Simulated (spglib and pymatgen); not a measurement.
## RbCrCl₃ structure problem

An unreduced description of a crystal follows.

```
RbCrCl3
1.0
   12.24901     0.00000     0.00000
    6.12450    -3.50602     0.00000
    7.12789     3.50602   -12.71038
Cl Cr Rb
12 4 4
Direct
  0.15155   0.58916   0.34676
  0.17861   0.12312   0.06296
  0.70779   0.95670   0.85204
  0.66117   0.54994   0.35204
  0.66899   0.16234   0.05768
  0.08749   0.80536   0.56296
  0.10416   0.73467   0.11837
  0.22600   0.97761   0.29135
  0.62237   0.75558   0.55768
  0.76098   0.40765   0.79135
  0.56918   0.30463   0.61837
  0.24267   0.90692   0.84676
  0.87642   0.18346   0.45486
  0.66508   0.35614   0.70486
  0.16508   0.85614   0.20486
  0.45374   0.52882   0.95486
  0.10897   0.26574   0.57482
  0.68155   0.02582   0.33490
  0.22119   0.44654   0.83490
  0.64861   0.68646   0.07482
```

### Question
Determine the space group and list the independent atoms.

### Answer
Monoclinic, point group 2/m, Pearson symbol mS40; the primitive cell holds 20 atoms. Sites, in one of the equivalent choices of origin:

Space group C2/c (No. 15); a = 12.2490 Å, b = 7.0120 Å, c = 12.7499 Å, α = 90.00°, β = 94.51°, γ = 90.00°

```csv
atom,site,symmetry,x,y,z
Rb,8f,1,0.3337,0.0198,0.6300
Cr,4a,-1,0.0000,0.0000,0.0000
Cr,4e,2,0.0000,0.0387,0.7500
Cl,8f,1,0.0761,0.2044,0.1419
Cl,8f,1,0.0834,0.7267,0.1472
Cl,8f,1,0.3351,0.4825,0.0865
```

Structure: Materials Project mp-30027, relaxed with DFT. (spglib and pymatgen; tolerance 0.01 Å.)
